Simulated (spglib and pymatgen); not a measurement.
# Pr$_{2}$CuO$_{4}$ in I4/mmm

```cif
data_Cu2O8Pr4
_chemical_formula_sum 'Pr4 Cu2 O8'
_space_group_name_H-M_alt 'I4/mmm'
_space_group_IT_number 139
_space_group_name_Hall '-I 4 2'
_cell_length_a 3.78805
_cell_length_b 3.78805
_cell_length_c 13.08108
_cell_angle_alpha 90.000
_cell_angle_beta 90.000
_cell_angle_gamma 90.000
loop_
_atom_site_label
_atom_site_type_symbol
_atom_site_symmetry_multiplicity
_atom_site_Wyckoff_symbol
_atom_site_fract_x
_atom_site_fract_y
_atom_site_fract_z
_atom_site_occupancy
Pr1 Pr 4 e 0.00000 0.00000 0.36217 1
Cu1 Cu 2 a 0.00000 0.00000 0.00000 1
O1 O 4 e 0.00000 0.00000 0.18386 1
O2 O 4 c 0.00000 0.50000 0.00000 1
```

Question: Do the factor-group analysis of the Γ-point phonons.

Answer: Point group 4/mmm, 7 atoms in the primitive cell, 21 modes. Γ = 2A1g + 2Eg + 4A2u + B2u + 5Eu. Acoustic: A2u + Eu. IR active: 3A2u + 4Eu. Raman active: 2A1g + 2Eg. Silent: B2u. (Labels as in phonopy's character tables, standard setting.)

Coordinates from mp-10498 of the Materials Project (computed, not measured). By spglib and pymatgen, symprec 0.01 Å.
